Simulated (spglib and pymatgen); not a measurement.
# TmIn5Co: a form to analyse

```cif
data_CoIn5Tm
_chemical_formula_sum 'Tm1 In5 Co1'
_space_group_name_H-M_alt 'P4/mmm'
_space_group_IT_number 123
_space_group_name_Hall '-P 4 2'
_cell_length_a 4.52964
_cell_length_b 4.52964
_cell_length_c 7.40105
_cell_angle_alpha 90.000
_cell_angle_beta 90.000
_cell_angle_gamma 90.000
loop_
_atom_site_label
_atom_site_type_symbol
_atom_site_symmetry_multiplicity
_atom_site_Wyckoff_symbol
_atom_site_fract_x
_atom_site_fract_y
_atom_site_fract_z
_atom_site_occupancy
Tm1 Tm 1 a 0.00000 0.00000 0.00000 1
In1 In 1 c 0.50000 0.50000 0.00000 1
In2 In 4 i 0.00000 0.50000 0.30548 1
Co1 Co 1 b 0.00000 0.00000 0.50000 1
```

Problem. Which lines does a powder of this crystal give with Cu Kα radiation (λ = 1.54184 Å)?

Solution. Simulated powder pattern, Cu Kα, λ = 1.54184 Å (kinematic, ideal powder, no thermal factors, no anomalous dispersion; the 30 strongest lines at most, above 1 %, up to 2θ = 90°):

```
2θ (°)  d (Å)  I/Imax (%)    hkl
------  -----  ----------  -----
11.96   7.401         2.6  (001)
19.60   4.530         6.5  (100)
27.85   3.203         3.0  (110)
30.41   2.939          50  (111)
31.21   2.866         4.3  (102)
36.42   2.467          21  (003)
37.12   2.422         100  (112)
39.80   2.265          55  (200)
44.74   2.026         1.6  (210)
46.46   1.954         3.2  (113)
49.25   1.850         4.1  (004)
51.43   1.777         2.2  (212)
55.04   1.668          25  (203)
57.52   1.602         4.0  (114)
57.55   1.601          18  (220)
65.10   1.433         7.0  (204)
66.49   1.406          11  (311)
70.02   1.344          14  (115)
70.05   1.343          12  (223)
70.50   1.336          29  (312)
76.95   1.239         1.1  (205)
76.98   1.239         1.2  (313)
77.36   1.234         1.9  (006)
79.09   1.211         4.0  (224)
85.79   1.133         2.5  (314)
85.81   1.132         5.8  (400)
```

The structure is the DFT-relaxed one (GGA, GGA+U or r2SCAN) of Materials Project entry mp-19911. By spglib and pymatgen, symprec 0.01 Å.
